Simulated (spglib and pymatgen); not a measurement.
# CaYMg6 in Amm2

Space group Amm2 (No. 38); a = 5.2265 Å, b = 6.9510 Å, c = 11.4255 Å, α = 90.00°, β = 90.00°, γ = 90.00°

```csv
atom,site,symmetry,x,y,z
Ca,2a,mm2,0.0000,0.0000,0.9042
Y,2b,mm2,0.5000,0.5000,0.0940
Mg,4d,m..,0.0000,0.2356,0.1612
Mg,2a,mm2,0.0000,0.0000,0.4152
Mg,4e,m..,0.5000,0.2307,0.3369
Mg,2b,mm2,0.5000,0.5000,0.5903
```

Q: Decompose the zone-centre vibrations into irreducible representations and say which are IR or Raman active.

A: Point group mm2, 8 atoms in the primitive cell, 24 modes. Γ = 8A1 + 2A2 + 6B1 + 8B2. Acoustic: A1 + B1 + B2. IR active: 7A1 + 5B1 + 7B2. Raman active: 7A1 + 2A2 + 5B1 + 7B2. Silent: none. (Labels as in phonopy's character tables, standard setting.)

The structure is the DFT-relaxed one (GGA, GGA+U or r2SCAN) of Materials Project entry mp-1023319. Worked out with spglib and pymatgen to 0.01 Å.
